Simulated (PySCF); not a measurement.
Gas-phase reaction: AlH3 + 3 HF = AlF3 + 6 H

Energies from PySCF, thermal terms from the rigid-rotor harmonic-oscillator model, ideal gas at 1 bar. † marks an energy on the PBE0/def2-TZVP geometry and frequencies. MP2 freezes the core. Open shells (unrestricted): H (multiplicity 2); the rest are closed-shell singlets. AlH3: computed as isolated molecules; such fragments, hydroxides, amides, oligomers or adducts are transient or little studied in the gas. MP2 isn't extrapolated to the basis-set limit.

BLYP/def2-TZVP† gives ΔH°(298 K) = 769 kJ.

Q: What do LDA/def2-TZVP†, MP2/def2-TZVPP†, r2SCAN/def2-TZVP† give?

A: LDA/def2-TZVP†: 848 kJ; MP2/def2-TZVPP†: 704 kJ; r2SCAN/def2-TZVP†: 732 kJ. For scale, ΔH°(298 K) is 769 kJ at this level, 768 kJ at ωB97M-V/def2-TZVP†, and runs from 390 to 954 kJ over the 20 levels computed.
